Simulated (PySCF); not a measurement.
A structure optimised at PBE-D3(BJ)/def2-SVP, used in a PySCF frequency run:

```xyz
8

C     -1.5980     1.6146     0.0000
Si     0.0685     0.8093     0.0000
F      0.9322     1.2635     1.3011
F      0.9322     1.2635    -1.3011
Br    -0.0663    -1.4030     0.0000
H     -2.1709     1.3136     0.8989
H     -2.1709     1.3136    -0.8989
H     -1.4890     2.7179     0.0000
```

**Question.** Write its SMILES, formula and point group.

**Answer.** C[Si](F)(F)Br, CH3BrF2Si, Cs

**Question.** What are its rotational constants (standard atomic weights)?

**Answer.** 3.5935, 1.4702, 1.4338 GHz
